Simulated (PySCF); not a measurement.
Gas-phase reaction: 2 GeHCl₃ + GeH₄ ⇌ 3 Cl₂ + 3 GeH₂

Method: PySCF energies plus ideal-gas RRHO corrections (1 bar). † marks an energy on the PBE0/def2-TZVP geometry and frequencies; other levels use their own. CCSD(T) freezes the core. 6-31G* has spherical d functions here. All species are closed-shell singlets. B3LYP is the form with VWN-RPA correlation. Ge: all electrons, no relativistic terms. GeH₂: computed as isolated molecules; such fragments, hydroxides, amides, oligomers or adducts are transient or little studied in the gas. CCSD(T) isn't extrapolated to the basis-set limit; its ΔH°(298 K) is 1441.6 kJ in def2-SVP and 1440.7 kJ in def2-TZVPP. The harmonic model lacks anharmonicity and excited electronic states, which grow with temperature; levels with a mode under 35 cm⁻¹ are left out.

```json
[
 {"level": "B3LYP/6-31G*", "ΔE electronic, kJ": "1371", "ΔH°(298 K), kJ": "1336", "ΔS°(298 K), J/K": "453", "ΔG°(2000 K), kJ": "473"},
 {"level": "CCSD(T)/def2-TZVPP†", "ΔE electronic, kJ": "1475", "ΔH°(298 K), kJ": "1441", "ΔS°(298 K), J/K": "453", "ΔG°(2000 K), kJ": "577"},
 {"level": "PBE/def2-TZVP†", "ΔE electronic, kJ": "1376", "ΔH°(298 K), kJ": "1342", "ΔS°(298 K), J/K": "453", "ΔG°(2000 K), kJ": "478"},
 {"level": "PBE0/def2-QZVP†", "ΔE electronic, kJ": "1436", "ΔH°(298 K), kJ": "1401", "ΔS°(298 K), J/K": "453", "ΔG°(2000 K), kJ": "537"},
 {"level": "PBE0/def2-TZVP", "ΔE electronic, kJ": "1447", "ΔH°(298 K), kJ": "1412", "ΔS°(298 K), J/K": "453", "ΔG°(2000 K), kJ": "548"},
 {"level": "r2SCAN/def2-TZVP†", "ΔE electronic, kJ": "1503", "ΔH°(298 K), kJ": "1468", "ΔS°(298 K), J/K": "453", "ΔG°(2000 K), kJ": "604"},
 {"level": "LDA/def2-TZVP†", "ΔE electronic, kJ": "1500", "ΔH°(298 K), kJ": "1465", "ΔS°(298 K), J/K": "453", "ΔG°(2000 K), kJ": "601"},
 {"level": "ωB97M-V/def2-TZVP†", "ΔE electronic, kJ": "1427", "ΔH°(298 K), kJ": "1393", "ΔS°(298 K), J/K": "453", "ΔG°(2000 K), kJ": "529"}
]
```
ΔH° is lowest at B3LYP/6-31G* and highest at r2SCAN/def2-TZVP†. No reference value is set beside these.
